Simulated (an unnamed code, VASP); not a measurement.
# SbTeCl (1T-SbTeCl, 1 layer) in two plane-wave programs, part 2 of 2

One calculation is typed for both programs; each brings its own data sets. How far apart do they land? Of the first pair: The structure shown is the start of the unnamed-code relaxation below; VASP solves that cell, so the two are compared at the walk's first step.

VASP 6.6.1 and the unnamed code.

So far: Starting point; the unnamed code: relaxation, PBE; VASP: single point, PBE, start cell, pair 1.

**3. VASP: single point, PBE, start cell, pair 1 (continued)**

Level of this step: PBE; plane waves and PAW (Cl, Sb, Te) (VASP).

Numbers of over 12 decimals in the logs are rounded to 6 here.

OUTCAR, selected parts (step 3):

```text
ion  position               nearest neighbor table
   1  0.667  0.333  0.419-   2 2.66   2 2.66   2 2.66
   2  0.000  0.000  0.486-   1 2.66   1 2.66   1 2.66   3 2.92   3 2.92   3 2.92
   3  0.333  0.667  0.581-   2 2.92   2 2.92   2 2.92

  LATTYP: Found a hexagonal cell.
 ALAT       =     4.1200000000
 C/A-ratio  =     4.3395473301

 Subroutine GETGRP returns: Found  6 space group operations
 (whereof  6 operations were pure point group operations)

The static configuration has the point symmetry C_3v.

 Found     19 irreducible k-points:

   k-points           NKPTS =     19   k-points in BZ     NKDIM =     19   number of bands    NBANDS=     15

   dimension x,y,z NGX =    28 NGY =   28 NGZ =  120
   dimension x,y,z NGXF=    56 NGYF=   56 NGZF=  240

   ENCUT  =  400.0 eV  29.40 Ry    5.42 a.u.   6.72  6.72 29.16*2*pi/ulx,y,z

   NELECT =      18.0000    total number of electrons

 k-points in reciprocal lattice and weights: Automatic mesh
   0.00000000  0.00000000  0.00000000       0.007
   0.08333333  0.00000000  0.00000000       0.042
   0.16666667  0.00000000  0.00000000       0.042
   0.25000000 -0.00000000  0.00000000       0.042
   0.33333333 -0.00000000  0.00000000       0.042
   0.41666667  0.00000000  0.00000000       0.042
   0.50000000 -0.00000000  0.00000000       0.021
   0.08333333  0.08333333  0.00000000       0.042
   0.16666667  0.08333333  0.00000000       0.083
[...]
0.33333333  0.25000000  0.00000000       0.083
   0.33333333  0.33333333  0.00000000       0.014

 dipolmoment           0.000000      0.000000     -0.005505 electrons x Angstroem

 average (electrostatic) potential at core
       1 -97.7990       2 -94.8324       3 -95.7152

 E-fermi :  -1.4592

 k-point     1 :       0.0000    0.0000    0.0000
  band No.  band energies     occupation
    ...
      5      -5.9073      2.00000
      6      -4.7792      2.00000
      7      -2.8357      2.00000
      8      -2.7332      2.00000
      9      -2.7332      2.00000
     10      -0.7695      0.00000
     11       0.3577      0.00000
     12       0.3577      0.00000
     13       2.8874      0.00000
     14       3.0452      0.00000
    ...

 k-point     2 :       0.0833    0.0000    0.0000
  band No.  band energies     occupation
    ...
      5      -5.9732      2.00000
      6      -4.6916      2.00000
      7      -3.2487      2.00000
      8      -2.7712      2.00000
      9      -2.6615      2.00000
     10      -0.3210      0.00000
     11       0.3295      0.00000
     12       0.4817      0.00000
     13       2.9887      0.00000
     14       3.0987      0.00000
    ...

 k-point     3 :       0.1667    0.0000    0.0000
  band No.  band energies     occupation
    ...
      5      -6.1424      2.00000
      6      -4.7360      2.00000
      7      -3.8003      2.00000
      8      -2.8734      2.00000
      9      -2.4481      2.00000
     10      -0.2346      0.00000
     11       0.8083      0.00000
     12       0.9691      0.00000
     13       3.1708      0.00000
     14       3.3135      0.00000
    ...

  Total        4.6151209      4.6151218      3.6909804     -0.0000000     -0.0000000      0.0000000
  in kB       28.1337043     28.1337096     22.5001582     -0.0000000     -0.0000000      0.0000000
  external PRESSURE =      26.2558574 kB  Pullay stress =       0.0000000 kB

  energy-cutoff  :      400.00
  volume of cell :      262.83
      direct lattice vectors                 reciprocal lattice vectors
     4.120000000  0.000000000  0.000000000     0.242718447  0.140133547  0.000000000
    -2.060000000  3.568025000  0.000000000     0.000000000  0.280267095  0.000000000
     0.000000000  0.000000000 17.878935000     0.000000000  0.000000000  0.055931743

 POSITION                                       TOTAL-FORCE (eV/Angst)
 -----------------------------------------------------------------------------------
      2.06000      1.18934      7.50000        -0.000000     -0.000000     -1.872858
      0.00000      0.00000      8.68662         0.000000      0.000000      0.994583
      0.00000      2.37868     10.37894         0.000000      0.000000      0.878275
 -----------------------------------------------------------------------------------
    total drift:                               -0.000000     -0.000228      0.000177

  FREE ENERGIE OF THE ION-ELECTRON SYSTEM (eV)
  ---------------------------------------------------
  free  energy   TOTEN  =       -10.0405157485 eV

  energy  without entropy=      -10.0405157248  energy(sigma->0) =      -10.04051574

 vacuum level on the upper side and lower side of the slab         3.414         3.481

 total charge
# of ion       s       p       d       tot
------------------------------------------
    1        1.618   3.515   0.000   5.133
    2        1.341   0.915   0.074   2.330
    3        1.390   1.968   0.028   3.385
--------------------------------------------------
tot          4.350   6.397   0.102  10.849

[... 3 further parts left out ...]
```

**4. Side by side**

Known differences besides the potentials themselves: the data sets hold 38 valence electrons in the unnamed code (on its default PAW (the set named soft_2) files) and 18 in VASP; the cutoff is 420 eV in the unnamed code and 400 eV in VASP. Total energies have different zeros and are not compared.

Forces (eV/Å; atoms numbered as in POSCAR):

| atom | unnamed code x, y, z | VASP x, y, z |
| --- | --- | --- |
| Cl1 | 0.000, 0.000, -1.899 | 0.000, 0.000, -1.873 |
| Sb2 | 0.000, 0.000, 1.056 | 0.000, 0.000, 0.995 |
| Te3 | 0.000, 0.000, 0.843 | 0.000, 0.000, 0.878 |

The forces differ by 25 meV/Å r.m.s., which is 3.3 % of the r.m.s. force of 0.765 eV/Å (both taken over all components). Where the cell holds vacuum, a pressure given here is an average over it and none of the material.

**5. Further runs**

Further runs change the set-up of one program: the unnamed code's method, potentials or start, or VASP's data sets, cutoff or form of LDA. The table gives that difference for each run.

| run | r.m.s. force difference (meV/Å) |
| --- | --- |
| as above | 25 |
| VASP with the data sets Cl, Sb and Te_sv_GW and a cutoff of 520 eV | 18 |

**6. The unnamed code: relaxation, PBE**

This run makes the geometry at which the two programs are then compared.

The structure compared here is the end of the unnamed-code relaxation.

This is the run of step 2 again, met here at its other cell.

**7. VASP: single point, PBE, cell relaxed in part, pair 2**

The same cell, functional, mesh and smearing now go to VASP, with its own data sets.

Input file INCAR:

```
SYSTEM = SbTeCl
PREC = Accurate
ENCUT = 500
EDIFF = 1E-06
NELM = 120
ISMEAR = -1
SIGMA = 0.05
LREAL = .FALSE.
ALGO = Normal
GGA = PE
NBANDS = 15
LORBIT = 11
LWAVE = .FALSE.
LCHARG = .FALSE.
ISIF = 2
LDIPOL = .TRUE.
IDIPOL = 3
DIPOL = 0.5 0.5 0.495
LVHAR = .TRUE.
LASPH = .TRUE.
GGA_COMPAT = .FALSE.
EFERMI = MIDGAP
NELMDL = -8
```

Input file POSCAR:

```
SbTeCl
1.0
    4.2031784660      0.0000000000      0.0000000000
   -2.1015892330      3.6400593282      0.0000000000
    0.0000000000      0.0000000000     17.8789352372
Cl Sb Te
1 1 1
Direct
    0.6666666667      0.3333333333      0.4039609500
    0.0000000000      0.0000000000      0.4923243700
    0.3333333333      0.6666666667      0.5895726963
```

Input file KPOINTS:

```
Automatic mesh
0
Gamma
12 12 1
0 0 0
```

Potentials, in the order of the species: Cl, Sb and Te (PBE family, release 64).

The run is started by

```sh
$ mpirun -np 1 vasp_std
```

Output:

```text
[... set-up lines as in an earlier step ...]
 entering main loop
       N       E                     dE             d eps       ncg     rms          rms(c)
DAV:   1     0.127476170851E+03    0.12748E+03   -0.54386E+03   570   0.817E+02
DAV:   2     0.703071509385E+01   -0.12045E+03   -0.11319E+03   941   0.143E+02
DAV:   3    -0.104205711841E+02   -0.17451E+02   -0.17253E+02   703   0.678E+01
DAV:   4    -0.108794304652E+02   -0.45886E+00   -0.45840E+00   696   0.136E+01
[...]
DAV:  21    -0.104896829959E+02   -0.56083E-05   -0.25721E-07   600   0.274E-03    0.124E-03
DAV:  22    -0.104896892785E+02   -0.62827E-05   -0.95124E-07   586   0.365E-03    0.190E-03
DAV:  23    -0.104896893295E+02   -0.50976E-07   -0.66237E-08   614   0.134E-03
   1 F= -.10489689E+02 E0= -.10489689E+02  d E =-.242806E-07
```

Parts of OUTCAR (step 7):

```text
  Total       -0.0560314     -0.0560314     -0.0052362     -0.0000000      0.0000000      0.0000000
  in kB       -0.3281812     -0.3281812     -0.0306688     -0.0000000      0.0000000      0.0000000
  external PRESSURE =      -0.2290104 kB  Pullay stress =       0.0000000 kB

 POSITION                                       TOTAL-FORCE (eV/Angst)
 -----------------------------------------------------------------------------------
      2.10159      1.21335      7.22239         0.000000      0.000000      0.022926
      0.00000      0.00000      8.80224        -0.000000      0.000000     -0.048798
     -0.00000      2.42671     10.54093        -0.000000     -0.000000      0.025871
 -----------------------------------------------------------------------------------
    total drift:                               -0.000000      0.000000      0.000138

  FREE ENERGIE OF THE ION-ELECTRON SYSTEM (eV)
  ---------------------------------------------------
  free  energy   TOTEN  =       -10.4896893295 eV

  energy  without entropy=      -10.4896893052  energy(sigma->0) =      -10.48968932

[... 1 part as in an earlier step ...]

[... 2 further parts left out ...]
[key lines of the parts left out:]
E-fermi :  -1.9528
```

**8. Differences**

What differs besides the data sets and the points named for the pairs above, as far as they apply: the data sets hold 38 valence electrons in the unnamed code (on its default PAW (the set named soft_2) files) and 18 in VASP; the cutoff is 420 eV in the unnamed code and 500 eV in VASP; the unnamed code's pressure holds a Pulay correction, VASP's none. Total energies have different zeros and are not compared.

Compared:

| quantity | unnamed code | VASP | difference |
| --- | --- | --- | --- |
| pressure (GPa) | 0.00 | -0.02 | +0.02 |
| gap on the k mesh (eV) | 1.575 | 1.539 | +0.036 |

The largest component of a force difference here is 49 meV/Å. A gap on the mesh is an upper bound, since the band edges may lie between its points. Where the cell holds vacuum, a pressure given here is an average over it and none of the material.

**9. What came out**

```
r.m.s. force difference (single point, PBE, start cell, pair 1)           : 3.3 % of the r.m.s. force
r.m.s. force difference (single point, PBE, cell relaxed in part, pair 2) : 20 meV/Å
```

In words: The r.m.s. force difference is 20 meV/Å (single point, PBE, cell relaxed in part, pair 2), beyond the 12 meV/Å picked in this series as the mark of a large difference. The data sets hold unlike numbers of valence electrons (38 in the unnamed code and 18 in VASP), so part of the differences may come from the potentials. Single point, PBE, start cell, pair 1, VASP with the data sets Cl, Sb and Te_sv_GW and a cutoff of 520 eV: r.m.s. force difference goes from 25 to 18 meV/Å. What causes the difference of the single point, PBE, cell relaxed in part, pair 2 pair stays open here. Such differences can come from data sets, numerical settings and the points named under the comparisons, not from the functional's error against experiment.

[Lines on the potential files, build, host, timing and source positions are cut from VASP's logs without a mark.]

[Logs are printed without paths, hosts, clocks, repeated set-up lines and the standing remarks that a program may print on its own settings, such as how far it seeks lower states.]

[Hosts, paths, dates, database ids (printed as entryN), source tags and the programs' standing remarks are cut or masked in the printed files.]

[VASP runs that did not converge can be left out without a line of their own.]
